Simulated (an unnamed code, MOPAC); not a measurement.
Dissociation curve of SH (anion, charge -1), singlet.

Levels: RHF/aug-cc-pVQZ (unnamed code); AM1, restricted, heats of formation (MOPAC); MRCISD+Q = FIC MRCISD+Q on CASSCF(8,5)/aug-cc-pVQZ, frozen core run with the unnamed code.

Energies relative to the lowest point of each curve near equilibrium, in kJ/mol:

```json
[
 {"R / Å": "1.08", "RHF": "138.8", "AM1": "61.9"},
 {"R / Å": "1.22", "RHF": "21.0", "AM1": "6.6"},
 {"R / Å": "1.26", "RHF": "8.0", "AM1": "1.4"},
 {"R / Å": "1.28", "RHF": "4.0", "AM1": "0.0"},
 {"R / Å": "1.42", "RHF": "8.2", "AM1": "8.3"},
 {"R / Å": "1.47", "RHF": "19.3", "AM1": "17.5"},
 {"R / Å": "1.79", "RHF": "135.7", "AM1": "134.1"},
 {"R / Å": "2.25", "RHF": "302.8", "AM1": "359.2"},
 {"R / Å": "2.46", "RHF": "360.7", "AM1": "447.2"},
 {"R / Å": "3.00", "RHF": "462.9", "AM1": "608.4"},
 {"R / Å": "3.66", "RHF": "528.7", "AM1": "705.0"},
 {"R / Å": "4.74", "RHF": "574.3", "AM1": "761.4"}
]
```

Question: Predict the corresponding MRCISD+Q column.

Answer: 1.08: 144.2; 1.22: 24.6; 1.26: 10.6; 1.28: 6.1; 1.42: 5.7; 1.47: 14.8; 1.79: 114.4; 2.25: 249.3; 2.46: 291.2; 3.00: 352.6; 3.66: 376.7; 4.74: 383.7 (kJ/mol).

The restricted form behind RHF, AM1 keeps the bonding electrons paired and can't separate into open-shell fragments. Where the anion isn't bound against loss of the electron, the finite basis alone holds it.
